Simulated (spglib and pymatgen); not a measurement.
Re$_{2}$BiO$_{6}$: a form to analyse

```cif
data_Bi4O24Re8
_chemical_formula_sum 'Re8 Bi4 O24'
_space_group_name_H-M_alt 'C2/c'
_space_group_IT_number 15
_space_group_name_Hall '-C 2yc'
_cell_length_a 16.10735
_cell_length_b 4.95192
_cell_length_c 5.55158
_cell_angle_alpha 90.000
_cell_angle_beta 92.314
_cell_angle_gamma 90.000
loop_
_space_group_symop_operation_xyz
  'x, y, z'
  '-x, -y, -z'
  '-x, y, -z+1/2'
  'x, -y, z+1/2'
  'x+1/2, y+1/2, z'
  '-x+1/2, -y+1/2, -z'
  '-x+1/2, y+1/2, -z+1/2'
  'x+1/2, -y+1/2, z+1/2'
loop_
_atom_site_label
_atom_site_type_symbol
_atom_site_symmetry_multiplicity
_atom_site_Wyckoff_symbol
_atom_site_fract_x
_atom_site_fract_y
_atom_site_fract_z
_atom_site_occupancy
Re1 Re 8 f 0.18130 0.23524 0.38924 1
Bi1 Bi 4 e 0.00000 0.72563 0.25000 1
O1 O 8 f 0.28430 0.02012 0.33001 1
O2 O 8 f 0.13848 0.02674 0.11299 1
O3 O 8 f 0.07038 0.40381 0.41832 1
```

Compute the powder pattern for neutron radiation (λ = 1.5401 Å).

Simulated powder pattern, neutron, λ = 1.5401 Å (kinematic, ideal powder, no thermal factors, coherent scattering alone; the 30 strongest lines at most, above 1 %, up to 2θ = 90°):

```csv
2θ (°),d (Å),I/Imax (%),hkl
10.98,8.047,37,(200)
24.55,3.622,45,(-1 1 1)
24.85,3.580,45,(111)
28.94,3.081,54,(-3 1 1)
29.70,3.005,56,(311)
40.30,2.236,22,(-3 1 2)
41.42,2.177,58,(312)
43.34,2.085,69,(710)
46.06,1.968,18,(-6 0 2)
47.06,1.929,39,(711)
47.76,1.902,18,(512)
50.08,1.819,35,(620)
50.33,1.811,100,(-2 2 2)
53.35,1.715,49,(113)
54.01,1.696,42,(-4 2 2)
55.21,1.662,58,(422)
56.50,1.627,61,(-9 1 1)
59.58,1.550,19,(-5 1 3)
60.78,1.522,34,(-3 3 1)
66.02,1.413,33,(531)
68.50,1.368,54,(10 0 2)
69.12,1.357,23,(204)
70.10,1.341,17,(730)
72.88,1.296,17,(731)
76.93,1.238,18,(040)
80.13,1.196,19,(-2 4 1)
81.53,1.179,24,(12 2 0)
82.84,1.164,19,(-8 0 4)
83.14,1.161,40,(-5 3 3)
86.48,1.124,26,(640)
```

Coordinates from mp-1188946 of the Materials Project (computed, not measured). (spglib and pymatgen; tolerance 0.01 Å.)
